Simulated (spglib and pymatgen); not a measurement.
**Ba₃Ge₄ in P4₂/mnm**

```cif
data_Ba12Ge16
_chemical_formula_sum 'Ba12 Ge16'
_space_group_name_H-M_alt 'P42/mnm'
_space_group_IT_number 136
_space_group_name_Hall '-P 4n 2n'
_cell_length_a 8.67808
_cell_length_b 8.67808
_cell_length_c 12.25554
_cell_angle_alpha 90.000
_cell_angle_beta 90.000
_cell_angle_gamma 90.000
loop_
_atom_site_label
_atom_site_type_symbol
_atom_site_symmetry_multiplicity
_atom_site_Wyckoff_symbol
_atom_site_fract_x
_atom_site_fract_y
_atom_site_fract_z
_atom_site_occupancy
Ba1 Ba 4 d 0.00000 0.50000 0.25000 1
Ba2 Ba 4 e 0.00000 0.00000 0.33041 1
Ba3 Ba 4 g 0.33767 0.33767 0.50000 1
Ge1 Ge 8 j 0.19742 0.19742 0.14826 1
Ge2 Ge 8 i 0.19600 0.41139 0.00000 1
```

### Question
Do the factor-group analysis of the Γ-point phonons.

### Answer
Point group 4/mmm, 28 atoms in the primitive cell, 84 modes. Γ = 6A1g + 4A2g + 5B1g + 7B2g + 10Eg + 3A1u + 6A2u + 5B1u + 2B2u + 13Eu. Acoustic: A2u + Eu. IR active: 5A2u + 12Eu. Raman active: 6A1g + 5B1g + 7B2g + 10Eg. Silent: 4A2g + 3A1u + 5B1u + 2B2u. (Labels as in phonopy's character tables, standard setting.)

The structure is the DFT-relaxed one (GGA, GGA+U or r2SCAN) of Materials Project entry mp-21596. Analysis: spglib and pymatgen, 0.01 Å.
